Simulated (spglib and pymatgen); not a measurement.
Dy$_{7}$(TePd)$_{2}$: a form to analyse

Given:

```xyz
11
Lattice="-1.9741 7.8627 4.8228 1.9741 -7.8627 4.8228 1.9741 7.8627 -4.8228" Properties=species:S:1:pos:R:3 pbc="T T T"
Dy     0.0000     2.2498     7.0761
Dy     1.9741     5.6128     2.2532
Dy     1.9741     0.0000     4.7995
Dy     0.0000     5.8372     5.6455
Dy     1.9741     2.0254     0.8227
Dy     0.0000     2.8799     3.6505
Dy     1.9741     4.9827    -1.1723
Te     0.0000     0.0000     2.2854
Te     0.0000     7.8627     3.2530
Pd     0.0000     4.1192     0.6884
Pd     0.0000    11.6061     0.6884
```

Task: Determine the space group and list the independent atoms.

Result: Orthorhombic, point group mm2, Pearson symbol oI22; the primitive cell holds 11 atoms. Sites, in one of the equivalent choices of origin:

Space group Imm2 (No. 44); a = 3.9481 Å, b = 15.7253 Å, c = 9.6457 Å, α = 90.00°, β = 90.00°, γ = 90.00°

```tsv
atom	site	symmetry	x	y	z
Dy	4d	m..	0.0000	0.1431	0.7336
Dy	2b	mm2	0.5000	0.0000	0.4976
Dy	4d	m..	0.5000	0.1288	0.0853
Dy	4d	m..	0.0000	0.1831	0.3785
Te	2a	mm2	0.0000	0.0000	0.2369
Te	2b	mm2	0.0000	0.5000	0.3373
Pd	4d	m..	0.0000	0.2619	0.0714
```

Coordinates from mp-1212830 of the Materials Project (computed, not measured). By spglib and pymatgen, symprec 0.01 Å.
